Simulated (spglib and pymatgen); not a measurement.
```
CELL_PARAMETERS angstrom
      3.74738     0.00000     0.00000
      0.00000     3.74738     0.00000
      0.00000     0.00000    12.24778
ATOMIC_POSITIONS crystal
  Li 0.50000 0.50000 0.50000
  Li 0.00000 0.00000 0.50000
  Nd 0.00000 0.50000 0.11585
  Nd 0.50000 0.00000 0.88415
  Ti 0.00000 0.50000 0.70977
  Ti 0.50000 0.00000 0.29023
  O  0.00000 0.50000 0.92524
  O  0.50000 0.00000 0.07476
  O  0.00000 0.50000 0.56288
  O  0.50000 0.00000 0.43712
  O  0.00000 0.00000 0.75050
  O  0.50000 0.50000 0.75050
  O  0.50000 0.50000 0.24950
  O  0.00000 0.00000 0.24950
```

Question: Give the reciprocal lattice vectors (with 2π) and the volume of the Brillouin zone.

Answer: rows in 1/Å:
```
1.6767  0.0000  0.0000
0.0000  1.6767  0.0000
0.0000  0.0000  0.5130
```

Zone volume 1.442 Å⁻³.

Question: How many irreducible k-points remain of a Γ-centred 12×12×4 mesh, with time reversal?

Answer: 84 of 576.

Coordinates from mp-10520 of the Materials Project (computed, not measured). Analysis: spglib and pymatgen, 0.01 Å.
